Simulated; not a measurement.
The band gap in a series of structures.

Cell A: CaF2 (fluorite, Fm-3m), 3 atoms in the cell, a perfect crystal on lattice vectors that match the other cells', k-point mesh 9×9×9 on the run's own vectors.

Cell B: a slab of CaF2 (fluorite, Fm-3m) cut along (111), 9 atoms, hexagonal cell of 3.90 Å (13.2 Å²), symmetry P-3m1, 8.0 Å thick under 16 Å of vacuum, in-plane vectors held at the crystal's; planes from bottom to top: (F | Ca | F) × 3; all atoms within 0.5 Å of the crystal's sites, in a cell too small to show a reconstruction; spin state with PBE: run without spin, k-point mesh 9×9×1.
```xyz
9
Lattice="3.8969 0.0000 0.0000 -1.9485 3.3748 0.0000 0.0000 0.0000 23.9546" Properties=species:S:1:pos:R:3 pbc="T T T"
F      1.9485     1.1249     7.9924
Ca     0.0000     0.0000     8.8054
F      0.0000     2.2499     9.6043
F      0.0000     0.0000    11.1762
Ca     0.0000     2.2499    11.9773
F      1.9485     1.1249    12.7784
F      0.0000     2.2499    14.3503
Ca     1.9485     1.1249    15.1492
F      0.0000     0.0000    15.9622
```

Computed with an electronic-structure code (plane waves, PAW), its PAW set soft_1, cutoff 420 eV, 500 eV for r2SCAN. The structures are at rest with PBE, within the held lattices; other levels are single points on them. Neutral cells; Fermi-Dirac smearing of at most 0.05 eV in the solids, energies taken to zero width. The lattices are those relaxed with PBE, so at other levels the solids can be strained, which adds to the spread. No structure search was made; lower ones may exist. Values are for these cell sizes. A dispersion term ran beside these levels; it doesn't touch the electrons. Gaps are highest filled to lowest empty Kohn-Sham level on the run's k-point mesh, states of defects and surfaces included; edges off the mesh make the true gap smaller, and under 0.08 eV counts as none.

Problem. What does PBE give for the band gap of each cell (eV)?

Solution. 
```
cell   PBE
----  ----
A     7.16
B     6.61
```

With PBE the value of A exceeds that of B by 0.55 eV.

Problem. Does the picture change with the functional?

Solution. 
| system | r2SCAN |
|---|---|
| A | 7.82 |
| B | 7.45 |

With r2SCAN the value of A exceeds that of B by 0.37 eV.

The program is a quantum-chemistry and plane-wave code.
